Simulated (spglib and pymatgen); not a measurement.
**HoRu3C: a form to analyse**

HoRu3C: cubic, a = 4.1281 Å, b = 4.1281 Å, c = 4.1281 Å, α = 90.00°, β = 90.00°, γ = 90.00°.

Problem. Compute d for (203) and (-1 3 3) and their interplanar angle.

Solution. d(203) = 1.145 Å, d(-1 3 3) = 0.947 Å, angle between normals 63.6°; both lie in the zone [-3 -3 2].

Problem. Give the spacings of the planes (213) and (021) and the angle between them.

Solution. d(213) = 1.103 Å, d(021) = 1.846 Å, angle between normals 53.3°; both lie in the zone [-5 -2 4].

Problem. Compute d for (3 0 -2) and (0 3 -1) and their interplanar angle.

Solution. d(3 0 -2) = 1.145 Å, d(0 3 -1) = 1.305 Å, angle between normals 79.9°; both lie in the zone [213].

Structure: Materials Project mp-1206820, relaxed with DFT. (spglib and pymatgen; tolerance 0.01 Å.)
